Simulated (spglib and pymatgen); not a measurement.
Space group Imma (No. 74); a = 7.4122 Å, b = 7.4805 Å, c = 10.5602 Å, α = 90.00°, β = 90.00°, γ = 90.00°

```csv
atom,site,symmetry,x,y,z
Rb,4e,mm2,0.0000,0.7500,0.1261
Nb,4b,2/m..,0.0000,0.0000,0.5000
W,4c,.2/m.,0.2500,0.2500,0.2500
O,4e,mm2,0.0000,0.2500,0.1910
O,4e,mm2,0.0000,0.2500,0.5637
O,16j,1,0.3096,0.0675,0.1272
```

Problem. List the spots of the zero-order Laue zone for the beam along [100].

Solution. one of each Friedel pair, out to 0.57 1/Å (kinematic intensities, thin crystal, no double diffraction; above 0.5 % of the strongest):

```json
[
 {"hkl": "011", "g (1/Å)": "0.164", "d (Å)": "6.104", "I (%)": "30"},
 {"hkl": "0 1 -1", "g (1/Å)": "0.164", "d (Å)": "6.104", "I (%)": "30"},
 {"hkl": "002", "g (1/Å)": "0.189", "d (Å)": "5.280", "I (%)": "2.6"},
 {"hkl": "020", "g (1/Å)": "0.267", "d (Å)": "3.740", "I (%)": "22"},
 {"hkl": "013", "g (1/Å)": "0.314", "d (Å)": "3.185", "I (%)": "70"},
 {"hkl": "0 1 -3", "g (1/Å)": "0.314", "d (Å)": "3.185", "I (%)": "70"},
 {"hkl": "022", "g (1/Å)": "0.328", "d (Å)": "3.052", "I (%)": "91"},
 {"hkl": "0 2 -2", "g (1/Å)": "0.328", "d (Å)": "3.052", "I (%)": "91"},
 {"hkl": "004", "g (1/Å)": "0.379", "d (Å)": "2.640", "I (%)": "1.9"},
 {"hkl": "033", "g (1/Å)": "0.491", "d (Å)": "2.035", "I (%)": "83"},
 {"hkl": "0 3 -3", "g (1/Å)": "0.491", "d (Å)": "2.035", "I (%)": "83"},
 {"hkl": "015", "g (1/Å)": "0.492", "d (Å)": "2.033", "I (%)": "15"},
 {"hkl": "0 1 -5", "g (1/Å)": "0.492", "d (Å)": "2.033", "I (%)": "15"},
 {"hkl": "040", "g (1/Å)": "0.535", "d (Å)": "1.870", "I (%)": "100"},
 {"hkl": "042", "g (1/Å)": "0.567", "d (Å)": "1.763", "I (%)": "1.0"},
 {"hkl": "0 4 -2", "g (1/Å)": "0.567", "d (Å)": "1.763", "I (%)": "1.0"}
]
```

The structure is the DFT-relaxed one (GGA, GGA+U or r2SCAN) of Materials Project entry mp-1219587. (spglib and pymatgen; tolerance 0.01 Å.)
